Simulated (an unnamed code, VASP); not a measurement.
## Cross-check of InAs between VASP and the unnamed code

Aim: how closely do two programs agree when they are given the same cell, functional and k mesh? The cell is a member of a volume series, scaled by 0.955 from a relaxed one, so a pressure remains.

Calculated with the unnamed code; plane waves, with VASP 6.6.1 beside it; single point at r2SCAN.

**1. The starting structure**

It takes space group F-43m (No. 216, cubic). Conventional cell: a = 5.998 Å, b = 5.998 Å, c = 5.998 Å, α = 90.00°, β = 90.00°, γ = 90.00°. In has 4 As at 2.60 Å nearest. Nearest to As lie 4 In at 2.60 Å. Farther neighbours are not listed.

Structure file:

```xyz
2
Lattice="0.0000 2.9992 2.9992 2.9992 0.0000 2.9992 2.9992 2.9992 0.0000" Properties=species:S:1:pos:R:3 pbc="T T T"
In    0.0000    0.0000    0.0000
As    1.4996    1.4996    1.4996
```

**2. VASP: single point, r2SCAN, volume scaled by 0.955**

With cell and atoms fixed, the geometry can't cause a difference; cores, projectors, grids and the points listed under the comparison can.

Lines of VASP's logs that name or quote its potential files are left out.

INCAR reads:

```
SYSTEM = InAs
PREC = Accurate
ENCUT = 450
EDIFF = 1E-06
NELM = 100
ISMEAR = 0
SIGMA = 0.02
LREAL = .FALSE.
ALGO = Normal
METAGGA = R2SCAN
LASPH = .TRUE.
NBANDS = 14
LWAVE = .FALSE.
LCHARG = .FALSE.
KPAR = 4
```

POSCAR reads:

```
InAs
1.0
    0.0000000000      2.9992175508      2.9992175508
    2.9992175508      0.0000000000      2.9992175508
    2.9992175508      2.9992175508      0.0000000000
In As
1 1
Direct
    0.0000000000      0.0000000000      0.0000000000
    0.2500000000      0.2500000000      0.2500000000
```

KPOINTS reads:

```
Automatic mesh
0
Gamma
7 7 7
0 0 0
```

KPOINTS_OPT reads:

```
Line mode
6
Line-mode
Reciprocal
  0.00000000   0.00000000   0.00000000
  0.02386701   0.02386701   0.00000000

  0.00000000   0.00000000   0.00000000
  0.00000000  -0.02386701  -0.02386701

  0.31000000   0.31000000   0.00000000
  0.50000000   0.50000000   0.00000000

  0.00000000   0.31000000   0.31000000
  0.00000000   0.50000000   0.50000000

  0.45000000   0.45000000   0.45000000
  0.50000000   0.50000000   0.50000000

  0.45000000   0.00000000   0.00000000
  0.50000000   0.00000000   0.00000000

  0.42500000   0.42500000   0.00000000
  0.42500000   0.44886701   0.02386701

  0.50000000   0.50000000   0.50000000
  0.48312347   0.51687653   0.50000000
```

PAW data sets: In_d and As (PBE family, release 64).

The run is started by

```bash
$ mpirun -np 4 vasp_std
```

Numbers of over 12 decimals in the logs are rounded to 6 here.

The program printed:

```text
[banner, memory and clock lines left out]
running    4 mpi-ranks, on    1 nodes
 distrk:  each k-point on    1 cores,    4 groups
 distr:  one band on    1 cores,    1 groups

 POSCAR found type information on POSCAR InAs
 POSCAR found :  2 types and       2 ions
|                                                                             |
|               ----> ADVICE to this user running VASP <----                  |
|                                                                             |
|     You enforced a specific xc type in the INCAR file but a different       |
|     [... a line on the potential file left out ...]
|     I HOPE YOU KNOW WHAT YOU ARE DOING!                                     |
|                                                                             |

 LDA part: xc-table for (None), standard interpolation
 POSCAR, INCAR and KPOINTS ok, starting setup
 FFT: planning ... GRIDC
 FFT: planning ... GRID_SOFT
 FFT: planning ... GRID
 WAVECAR not read
 entering main loop
       N       E                     dE             d eps       ncg     rms          rms(c)
DAV:   1     0.840422171549E+02    0.84042E+02   -0.80087E+03   560   0.129E+03
DAV:   2    -0.332534677791E+02   -0.11730E+03   -0.11387E+03   614   0.319E+02
DAV:   3    -0.411767770868E+02   -0.79233E+01   -0.78868E+01   734   0.867E+01
DAV:   4    -0.413954381789E+02   -0.21866E+00   -0.21860E+00   640   0.160E+01
DAV:   5    -0.414065470965E+02   -0.11109E-01   -0.11109E-01   838   0.298E+00    0.649E+00
DAV:   6    -0.380330080821E+02    0.33735E+01   -0.15965E+00   680   0.312E+01    0.314E+00
DAV:   7    -0.380131263395E+02    0.19882E-01   -0.23908E-01   626   0.403E+00    0.185E+00
DAV:   8    -0.380202669189E+02   -0.71406E-02   -0.19494E-02   710   0.131E+00    0.711E-01
DAV:   9    -0.380213591425E+02   -0.10922E-02   -0.16845E-03   630   0.382E-01    0.131E-01
DAV:  10    -0.380214007804E+02   -0.41638E-04   -0.29295E-04   704   0.178E-01    0.121E-01
DAV:  11    -0.380214540563E+02   -0.53276E-04   -0.66986E-05   666   0.729E-02    0.301E-02
DAV:  12    -0.380214247017E+02    0.29355E-04   -0.55210E-05   620   0.805E-02    0.290E-02
DAV:  13    -0.380214243738E+02    0.32789E-06   -0.78875E-06   644   0.164E-02
   1 F= -.38021424E+02 E0= -.38021424E+02  d E =-.104532E-22
 Start KPOINTS_OPT (optional k-point list driver)
k-point batch [1-20\48]
       N       E                     dE             ncg
DAV:   1     0.479700558932E+03   -0.35954E+04      560
DAV:   2    -0.179327062254E+04   -0.22730E+04      578
DAV:   3    -0.196325656063E+04   -0.16999E+03      752
DAV:   4    -0.196761019940E+04   -0.43536E+01      652
DAV:   5    -0.196779206244E+04   -0.18186E+00      872
DAV:   6    -0.196779475691E+04   -0.26945E-02      706
DAV:   7    -0.196779488731E+04   -0.13039E-03      800
DAV:   8    -0.196779488864E+04   -0.13313E-05      438
DAV:   9    -0.196779488877E+04   -0.13411E-06      334
[...]
k-point batch [41-48\48]
       N       E                     dE             ncg
DAV:   1     0.622040412132E+04   -0.38238E+04      224
DAV:   2     0.534517549305E+04   -0.87523E+03      230
DAV:   3     0.527852146033E+04   -0.66654E+02      302
DAV:   4     0.527688377726E+04   -0.16377E+01      270
DAV:   5     0.527678800707E+04   -0.95770E-01      362
DAV:   6     0.527678650807E+04   -0.14990E-02      276
DAV:   7     0.527678641455E+04   -0.93518E-04      372
DAV:   8     0.527678641392E+04   -0.62440E-06      212
```

Parts of OUTCAR (step 2):

```text
ion  position               nearest neighbor table
   1  0.000  0.000  0.000-   2 2.60   2 2.60   2 2.60   2 2.60
   2  0.250  0.250  0.250-   1 2.60   1 2.60   1 2.60   1 2.60

  LATTYP: Found a face centered cubic cell.
 ALAT       =     5.9984351016

 Subroutine GETGRP returns: Found 24 space group operations
 (whereof 24 operations were pure point group operations)

The static configuration has the point symmetry T_d .

 Found     20 irreducible k-points:

   k-points           NKPTS =     20   k-points in BZ     NKDIM =     20   number of bands    NBANDS=     14

   dimension x,y,z NGX =    30 NGY =   30 NGZ =   30
   dimension x,y,z NGXF=    60 NGYF=   60 NGZF=   60

   ENCUT  =  450.0 eV  33.07 Ry    5.75 a.u.   7.34  7.34  7.34*2*pi/ulx,y,z

   NELECT =      18.0000    total number of electrons

 k-points in reciprocal lattice and weights: Automatic mesh
   0.00000000  0.00000000  0.00000000       0.003
   0.14285714  0.00000000  0.00000000       0.023
   0.28571429  0.00000000  0.00000000       0.023
   0.42857143  0.00000000  0.00000000       0.023
   0.14285714  0.14285714  0.00000000       0.017
   0.28571429  0.14285714  0.00000000       0.070
   0.42857143  0.14285714  0.00000000       0.070
  -0.42857143  0.14285714  0.00000000       0.070
  -0.28571429  0.14285714  0.00000000       0.070
[...]
-0.42857143  0.42857143  0.14285714       0.070
  -0.28571429  0.42857143  0.14285714       0.070

 average (electrostatic) potential at core
       1-101.9835       2 -53.9125

 E-fermi :   4.6579

 k-point     1 :       0.0000    0.0000    0.0000
  band No.  band energies     occupation
    ...
      5     -10.2185      2.00000
      6      -7.9395      2.00000
      7       4.5257      2.00000
      8       4.5257      2.00000
      9       4.5257      2.00000
     10       4.9095      0.00000
     11       8.8083      0.00000
     12       8.8083      0.00000
     13       8.8083      0.00000
     14      12.6996      0.00000

 k-point     2 :       0.1429    0.0000    0.0000
  band No.  band energies     occupation
    ...
      5     -10.2185      2.00000
      6      -7.7078      2.00000
      7       2.4552      2.00000
      8       4.2690      2.00000
      9       4.2690      2.00000
     10       6.1449      0.00000
     11       9.0969      0.00000
     12       9.1792      0.00000
     13       9.1792      0.00000
     14      13.6977      0.00000

 k-point     3 :       0.2857    0.0000    0.0000
  band No.  band energies     occupation
    ...
      5     -10.2161      2.00000
      6      -7.0963      2.00000
      7       0.2577      2.00000
      8       3.8099      2.00000
      9       3.8099      2.00000
     10       6.1552      0.00000
     11       9.6159      0.00000
     12       9.6159      0.00000
     13      10.6527      0.00000
     14      13.3367      0.00000

  Total        1.2246564      1.2246564      1.2246564     -0.0000000      0.0000000      0.0000000
  in kB       36.3639402     36.3639402     36.3639402     -0.0000000      0.0000000      0.0000000
  external PRESSURE =      36.3639402 kB  Pullay stress =       0.0000000 kB

  energy-cutoff  :      450.00
  volume of cell :       53.96
      direct lattice vectors                 reciprocal lattice vectors
     0.000000000  2.999217551  2.999217551    -0.166710147  0.166710147  0.166710147
     2.999217551  0.000000000  2.999217551     0.166710147 -0.166710147  0.166710147
     2.999217551  2.999217551  0.000000000     0.166710147  0.166710147 -0.166710147

 POSITION                                       TOTAL-FORCE (eV/Angst)
 -----------------------------------------------------------------------------------
      0.00000      0.00000      0.00000        -0.000000     -0.000000     -0.000000
      1.49961      1.49961      1.49961         0.000000      0.000000      0.000000
 -----------------------------------------------------------------------------------
    total drift:                               -0.000002     -0.000002     -0.000002

  FREE ENERGIE OF THE ION-ELECTRON SYSTEM (eV)
  ---------------------------------------------------
  free  energy   TOTEN  =       -38.0214243738 eV

  energy  without entropy=      -38.0214243738  energy(sigma->0) =      -38.02142437

[... 3 further parts left out ...]
```

The run ends at a pressure of 3.64 GPa.

**3. The unnamed code: single point, r2SCAN, volume scaled by 0.955**

The unnamed code runs on its default PAW (the set named soft_2) files.

The same cell, functional, mesh and smearing now go to the unnamed code, which takes its cutoff from its data sets.

input.yaml reads:

```yaml
crystal:
  lattice:
    - [0.0, 2.9992175508, 2.9992175508]
    - [2.9992175508, 0.0, 2.9992175508]
    - [2.9992175508, 2.9992175508, 0.0]
  atoms:
    - { symbol: In, position: [0.0, 0.0, 0.0] }
    - { symbol: As, position: [0.25, 0.25, 0.25] }
hamiltonian:
  xc: r2scan
  pseudopotentials: { kind: paw }
kpoints:
  mp_grid: { grid: [7, 7, 7] }
scf:
  occupations: { method: gaussian, width: 0.02 }
  n_extra_bands: 4
output:
  forces: true
  stress: true
  eigenvalues: true
  write_density: true
  write_potential: true
  elf: true
  volumetric_format: npy
```

The run is started by

```bash
$ dft run input.yaml --threads 2 --pin off --max-ram 4608MiB --backend cpu --events-out ev --progress --plain --runs-dir out
```

The program printed:

```text
scf.n_extra_bands = 4 over 14 filled bands (N_el = 28.0): the run solves 18 bands
Engine: dft, x86_64-unknown-linux-gnu
Pseudopotentials: kind: paw
Pseudopotential: In, paw, valence charge 13, recommended cutoff 500 eV (meta_gga), In.paw
Pseudopotential: As, paw, valence charge 15, recommended cutoff 500 eV (meta_gga), As.paw
Functional definition: r2SCAN
  parameter k0 = 0.174
  parameter k1 = 0.065
  parameter a1 = 4.9479
  exchange = r2scan_x(k0 = k0, k1 = k1, a1 = a1)
  correlation = r2scan_c
Crystal: 2 atoms, lattice volume = 53.958 Å³
Basis set: ecut = 500 eV, 1363 PW (Γ), exchange–correlation on 128×128×128 points (64 copies of the dense FFT grid, shifted against one another)
Bands: 18, of which v1, the nominal top of the filled ones, is band 14 counted from 1 (13 counted from 0)
Symmetry: 24 space group operations
Space group: F-43m (ITA 216), of the structure as read, at distance tolerance 3.8e-5 Å
k-points: 20 of 343 (time reversal used)
Non-local potential: In, projectors of the file, l = 0: 2, l = 1: 2, l = 2: 2, l = 3: 2
Non-local potential: As, projectors of the file, l = 0: 2, l = 1: 2, l = 2: 3, l = 3: 1
PAW form: soft (Blöchl's): semilocal exchange-correlation on the pseudo side does not see the compensation charge
PAW frozen core: In, regenerated for the run's functional (the file was generated under x = pbe(κ = 0.804, μ = 0.219515), c = pbe(β = 0.066725))
PAW frozen core: As, regenerated for the run's functional (the file was generated under x = pbe(κ = 0.804, μ = 0.219515), c = pbe(β = 0.066725))
PAW one-centre angular grid: In, 590 points (default); XC on 289 of its mesh's 2783 points in the sphere
PAW one-centre angular grid: As, 590 points (default); XC on 160 Gauss nodes
Initial density: superposition of atomic densities (neutral atoms: chi_scale 0, normalization atom), corrected by the library's trained network
Initial wavefunctions: pseudopotential atomic-orbital guess
Functional: x = r2scan, c = r2scan; τ floored in thin density (d = 2e-4 eV/Å³)
SCF iter   1: F=—  HF=-10477.131512 eV  |F-HF|=—  |Δ(HF+E_count)|=         —  Δρ=6.12e-3  dr2=1.14e-2  dr2_τ=9.31e-3  ethr=1.77e-3  ⟨swp⟩=6.0  Hψ=1812  notcnv=0
preconditioner: auto → none  [insulator: Δε(μ)=0.337 eV  Ē_g=15.654 eV  σ=0.020 eV  W_gap=1.00  n_scr=14 (ndim 8)  ℏωp=21.4 eV  f_vac=0.094  D(μ)=0.00/eV (n_scr^D=0)  ε∞_Penn≈2.9]
SCF iter   2: F=—  HF=-10477.140100 eV  |F-HF|=—  |Δ(HF+E_count)|=   8.59e-3  Δρ=1.76e-3  dr2=1.19e-3  dr2_τ=6.79e-5  ethr=4.06e-5  ⟨swp⟩=3.0  Hψ=958  notcnv=0
SCF iter   3: F=—  HF=-10477.140438 eV  |F-HF|=—  |Δ(HF+E_count)|=   3.38e-4  Δρ=7.49e-4  dr2=1.78e-4  dr2_τ=4.06e-6  ethr=4.25e-6  ⟨swp⟩=2.1  Hψ=463  notcnv=0
SCF iter   4: F=—  HF=-10477.140505 eV  |F-HF|=—  |Δ(HF+E_count)|=   6.70e-5  Δρ=6.71e-5  dr2=1.85e-6  dr2_τ=4.59e-8  ethr=6.35e-7  ⟨swp⟩=2.2  Hψ=460  notcnv=0
SCF iter   5: F=—  HF=-10477.140507 eV  |F-HF|=—  |Δ(HF+E_count)|=   1.59e-6  Δρ=2.61e-5  dr2=6.06e-7  dr2_τ=9.40e-9  ethr=6.62e-9  ⟨swp⟩=2.0  Hψ=640  notcnv=0
SCF iter   6: F=-10477.140506 eV  HF=-10477.140506 eV  |F-HF|=1.09e-8  |Δ(HF+E_count)|=   1.83e-7  Δρ=4.99e-6  dr2=7.97e-9  dr2_τ=4.46e-10  ethr=3.57e-10  ⟨swp⟩=6.9  Hψ=2300  notcnv=0
SCF 1 converged in 6 iterations: F = -10477.140506 eV  dr2 = 7.97e-9
  greatest PAW one-centre occupation: 0.999 electrons in one spin orbital (limit 2), on the As atom at site 1 (counted from 0), in its partial waves of l = 2
SCF converged after 6 iterations
Free energy (F): -10477.140506 eV
Harris-Foulkes:  -10477.140506 eV  (|F-HF|=1.09e-8)
Internal energy: -10477.140506 eV  (E = F + TS)
E sigma→0 (E₀):  -10477.140506 eV
Fermi energy:    8.139148 eV
--- Per-component energies (eV) ---
  E_band       = -322.499980
  E_kinetic    = 347.666163
  E_local      = -3246.057908  (includes V_loc(G=0)·N_el)
  E_nonlocal   = -301.956078
  E_hartree    = 1575.970658
  E_xc         = -275.488995
  E_vxc        = -191.517586  (∫ρ·V_xc dr)
  E_paw        = -6033.152852  (= ΣΔE_a)
  E_vpaw       = -94.344346  (= ΣTr[D̂ρ^β])
  E_aug_tail   = 0.000002  (compensation charges beyond the density's cutoff)
  E_vtau       = 11.771320  (kinetic-family band-sum trace: ∫τ·v_τ [+ j·A + Jᵃ·Aᵃ] dr)
  E_ewald      = -2543.629635
  E_core_change = -0.491862  (= ΣΔE_core)
  E_smearing   = -0.000000  (= −TS)
  E_closure    = -0.000000  (closes the sum)
  Σ components = -10477.140506   (vs F -10477.140506, Δ=0.00e0)
--- Forces (eV/Å), atoms counted from 1 ---
  atom   1  In     0.00000000     0.00000000    -0.00000000
  atom   2  As    -0.00000000     0.00000000     0.00000000
  max |Σ_I F_I| component: 2.27e-16 eV/Å
--- Stress (GPa, compression-positive) ---
        3.568680       0.000000      -0.000000
       -0.000000       3.568680       0.000000
       -0.000000       0.000000       3.568680
  P = ⅓ Tr σ = 3.5687 GPa (35.687 kbar)
--- Band table (eV; the first three rows and the last of 20) ---
  k-point 0: bands = [... 10 lower, -4.5128, 7.9472, 7.9472, 7.9472, 8.3300, 12.2386, 12.2386, 12.2386]
  k-point 1: bands = [... 10 lower, -4.2820, 5.8784, 7.6910, 7.6910, 9.5657, 12.5261, 12.6095, 12.6095]
  k-point 2: bands = [... 10 lower, -3.6723, 3.6833, 7.2327, 7.2327, 9.5786, 13.0467, 13.0467, 14.0785]
  k-point 19: bands = [... 10 lower, -2.3006, 2.0980, 4.5301, 5.4493, 11.5193, 13.0275, 14.0333, 15.0202]
```

The job ended after 2.4 s (2 threads of Intel Xeon 6975P-C (Granite Rapids), shared host; peak memory 0.49 GiB; 4 s of CPU time).

The run ends at a pressure of 3.57 GPa.

**4. Comparison**

Known differences besides the potentials themselves: VASP keeps PBE cores, the unnamed code makes them for the functional; the data sets hold 28 valence electrons in the unnamed code (default PAW (the set named soft_2) files) and 18 in VASP; the cutoff is 500 eV in the unnamed code and 450 eV in VASP. Total energies have different zeros and are not compared.

Both answers:

| quantity | unnamed code | VASP | difference |
| --- | --- | --- | --- |
| pressure (GPa) | 3.57 | 3.64 | -0.07 |
| gap on the k mesh (eV) | 0.383 | 0.384 | -0.001 |

A gap on the mesh is an upper bound, since the band edges may lie between its points. The unnamed code's pressure holds a Pulay correction of 0.02 GPa; VASP's holds none.

**5. What the set-up changes**

Further runs change the set-up of one program: the unnamed code's method, potentials or start, or VASP's data sets, cutoff or form of LDA. The table gives the unnamed code less VASP for each quantity, since a change that brings one quantity closer may part another.

| run | pressure (GPa) | gap on the k mesh (eV) |
| --- | --- | --- |
| as above | -0.068 | -9.6e-4 |
| unnamed code's all-electron LAPW method | -0.061 | 0.0033 |

The further unnamed-code run took 8.3 s on 2 threads of Intel Xeon 6975P-C (Granite Rapids), shared host.

**6. The unnamed code: single point, r2SCAN**

A single point gives forces, pressure and levels at one fixed geometry, so differences don't come from the geometry; what else differs is listed under the comparison. The cell compared in this pair holds 56.50 Å³, against 53.96 Å³ for the pair before.

The cell is the relaxed one of a volume series.

input.yaml, the sections that differ from step 3:

```yaml
crystal:
  lattice:
    - [0.0, 3.045604543, 3.045604543]
    - [3.045604543, 0.0, 3.045604543]
    - [3.045604543, 3.045604543, 0.0]
  atoms:
    - { symbol: In, position: [0.0, 0.0, 0.0] }
    - { symbol: As, position: [0.25, 0.25, 0.25] }
output:
  forces: true
  stress: true
  eigenvalues: true
# hamiltonian, kpoints, scf: as in step 3
```

The program printed:

```text
[...]
Crystal: 2 atoms, lattice volume = 56.500 Å³
Basis set: ecut = 500 eV, 1459 PW (Γ), exchange–correlation on 128×128×128 points (64 copies of the dense FFT grid, shifted against one another)
Bands: 18, of which v1, the nominal top of the filled ones, is band 14 counted from 1 (13 counted from 0)
Symmetry: 24 space group operations
[...]
--- Band table (eV; the first three rows and the last of 20) ---
  k-point 0: bands = [... 10 lower, -4.8244, 7.3269, 7.3269, 7.3269, 7.4562, 11.5943, 11.5943, 11.5943]
  k-point 1: bands = [... 10 lower, -4.6125, 5.2564, 7.0897, 7.0897, 8.7741, 11.8283, 11.9449, 11.9449]
  k-point 2: bands = [... 10 lower, -4.0541, 3.1842, 6.6614, 6.6614, 8.8303, 12.3748, 12.3748, 13.2876]
  k-point 19: bands = [... 10 lower, -2.8168, 1.6691, 4.1285, 4.9938, 10.8394, 12.2720, 13.2757, 14.3205]
[key lines of the parts left out:]
SCF converged after 6 iterations
Free energy (F): -10477.171666 eV
Fermi energy:    7.393204 eV
P = ⅓ Tr σ = 0.4883 GPa (4.883 kbar)
```

Wall time 2 s (2 threads); peak memory 0.49 GiB; 3.3 s of CPU time.

The run ends at a pressure of 0.49 GPa.

[end of part 1 of 2]

[Lines on the potential files, build, host, timing and source positions are cut from VASP's logs without a mark.]

[Logs are printed without paths, hosts, clocks, repeated set-up lines and the standing remarks that a program may print on its own settings, such as how far it seeks lower states.]

[Hosts, paths, dates, database ids (printed as entryN), source tags and the programs' standing remarks are cut or masked in the printed files.]
